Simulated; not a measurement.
Input file for the program: U-CCSD(T)/cc-pV(D+d)Z on AlF, a point of a bond scan (R = 5.349 Å). Files ending in .json are basis or fitting sets from the Basis Set Exchange.

Input for the program:
```yaml
crystal:
  periodic: [false, false, false]
  atoms:
    - {symbol: Al, position_ang: [-0.00000000, -0.00000000, -0.68383978]}
    - {symbol: F, position_ang: [0.00000000, 0.00000000, 4.66530691]}
basis:
  gaussian:
    orbitals: cc-pV_D+d_Z.json
correlation: {method: ccsd_t, electrons: outside_noble_gas}
scf: {omitted_lower_state_checks: [cluster_reference]}
magnetization: {spin_polarized: true, initial_magnetization: 0}
```

It printed:

```
WARN dft: RAYON_NUM_THREADS=1 ignored (pool sized by the plan → 1); use --threads N
Functional definition: HF
these checks for a lower state are left out or cut short: cluster_reference
integrals: 0.01 GiB planned
376 factors; integrals over basis functions are off by at most 1.6e-4 eV
mean field: 0.06 GiB planned
mean field evaluation 1: about -9280.4250 eV, gradient 2.8e1 eV
mean field evaluation 2: about -9280.4250 eV, gradient 2.8e1 eV
mean field evaluation 4: about -9280.5165 eV, gradient 2.7e1 eV
mean field evaluation 8: about -9282.8395 eV, gradient 3.4e-1 eV
mean field evaluation 16: about -9282.8429 eV, gradient 4.3e-2 eV
mean field evaluation 32: about -9285.8630 eV, gradient 1.1e-2 eV
mean field evaluation 64: about -9285.8514 eV, gradient 1.0e-6 eV
mean field evaluation 96: about -9285.8535 eV, gradient 1.8e-2 eV
mean field evaluation 128: about -9285.8579 eV, gradient 1.5e-2 eV
mean field evaluation 160: about -9285.8504 eV, gradient 3.8e-1 eV
mean field evaluation 192: about -9285.8565 eV, gradient 1.6e-4 eV
mean field evaluation 224: about -9285.8559 eV, gradient 6.2e-2 eV
mean field evaluation 256: about -9285.8376 eV, gradient 9.5e-1 eV
mean field evaluation 288: about -9285.8539 eV, gradient 3.4e-1 eV
mean field evaluation 320: about -9285.8521 eV, gradient 3.7e-3 eV
mean field evaluation 352: about -9282.8429 eV, gradient 1.7e-2 eV
mean field -9285.86124274 eV, -341.2491064878 hartree, gradient 2.2e-9 eV, S^2 1.016564; 23 other end points of the search recorded, 0 dependent functions left out
6 core orbitals not correlated
reference -9285.86124274 eV, -341.2491064878 hartree; 5, 5 occupied and 26, 26 virtual orbitals, 376 factors
second order -4.66858104 eV of doubles, -0.00000000 eV of singles
coupled cluster: 0.07 GiB planned
cycle   1  -5.18414336 eV  change   -5.2e-1 eV  update   6.6e-2
cycle   2  -5.41079472 eV  change   -2.3e-1 eV  update   2.8e-2
cycle   3  -5.41648120 eV  change   -5.7e-3 eV  update   7.6e-3
cycle   4  -5.41670452 eV  change   -2.2e-4 eV  update   2.5e-3
cycle   5  -5.41797807 eV  change   -1.3e-3 eV  update   2.1e-3
cycle   6  -5.41795494 eV  change    2.3e-5 eV  update   1.5e-3
cycle   7  -5.41800210 eV  change   -4.7e-5 eV  update   1.0e-3
cycle   8  -5.41812758 eV  change   -1.3e-4 eV  update   3.5e-4
cycle   9  -5.41813237 eV  change   -4.8e-6 eV  update   8.3e-5
cycle  10  -5.41812136 eV  change    1.1e-5 eV  update   6.1e-5
cycle  11  -5.41811162 eV  change    9.7e-6 eV  update   5.3e-5
cycle  12  -5.41812118 eV  change   -9.6e-6 eV  update   3.5e-5
cycle  13  -5.41812830 eV  change   -7.1e-6 eV  update   1.7e-5
cycle  14  -5.41812695 eV  change    1.3e-6 eV  update   1.0e-5
coupled cluster: 0.07 GiB planned
perturbative correction -0.04355517 eV, -0.0016006231 hartree
Total energy: -9291.32292487 eV, -341.4498196039 hartree
Checks for a lower state left out: cluster_reference
```

Self-consistency was reached. Its determinant has ⟨S²⟩ = 1.02, a mixture of spin states.

Cost: about 6 core-seconds (a rough figure).
